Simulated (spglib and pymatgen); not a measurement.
Simulated powder pattern, Co Kα, λ = 1.79026 Å (kinematic, ideal powder, no thermal factors, no anomalous dispersion; the 14 strongest lines at most, above 1 %, up to 2θ = 90°):

```csv
2θ (°),I/Imax (%)
20.07,4.7
28.74,35
40.80,29
40.94,21
43.67,100
55.38,27
59.18,6.2
63.58,8.8
71.02,23
71.12,8.5
76.27,21
82.17,8.8
85.38,4.8
88.39,3.7
```

Q: To which candidate does the pattern belong?
A. HoB2Rh2C, I4/mmm (No. 139), a = b = 3.8062 Å, c = 10.2795 Å, α = β = γ = 90.00°
B. YB2Rh2C, I4/mmm (No. 139), a = b = 3.8066 Å, c = 10.3480 Å, α = β = γ = 90.00°
C. SmB2Rh2C, I4/mmm (No. 139), a = b = 3.8527 Å, c = 10.2728 Å, α = β = γ = 90.00°
D. GdB2Rh2C, I4/mmm (No. 139), a = b = 3.8203 Å, c = 10.3708 Å, α = β = γ = 90.00°

A: C, SmB2Rh2C, I4/mmm (No. 139), a = b = 3.8527 Å, c = 10.2728 Å, α = β = γ = 90.00°

Other candidates: YB2Rh2C, DFT-relaxed, Materials Project mp-12737; GdB2Rh2C, DFT-relaxed, Materials Project mp-19756; HoB2Rh2C, DFT-relaxed, Materials Project mp-567969.

Coordinates from mp-567077 of the Materials Project (computed, not measured). Worked out with spglib and pymatgen to 0.01 Å.
